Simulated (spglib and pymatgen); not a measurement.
An unreduced description of a crystal follows.

```
Cs3TbCl6
1.0
   -6.88947    -4.49800     1.22924
   -7.97385    -0.81957     8.61172
   -6.10935     0.12158    -5.64526
Cl Cs Tb
6 3 1
Direct
  0.41100   0.79848   0.60185
  0.85900   0.79848   0.60185
  0.85900   0.79848   0.15385
  0.96300   0.24648   0.04985
  0.41100   0.24648   0.60185
  0.96300   0.24648   0.60185
  0.41100   0.52248   0.60185
  0.41100   0.27248   0.10185
  0.41100   0.77248   0.10185
  0.41100   0.02248   0.60185
```

Q: Determine the space group and list the independent atoms.

A: Cubic, point group m-3m, Pearson symbol cF40; the primitive cell holds 10 atoms. Sites, in one of the equivalent choices of origin:

Space group Fm-3m (No. 225); a = 11.765 Å, b = 11.765 Å, c = 11.765 Å, α = 90.00°, β = 90.00°, γ = 90.00°

```tsv
atom	site	symmetry	x	y	z
Cs	8c	-43m	0.2500	0.2500	0.2500
Cs	4b	m-3m	0.5000	0.5000	0.5000
Tb	4a	m-3m	0.0000	0.0000	0.0000
Cl	24e	4m.m	0.0000	0.0000	0.2240
```

Structure: Materials Project mp-1112345, relaxed with DFT. Analysis: spglib and pymatgen, 0.01 Å.
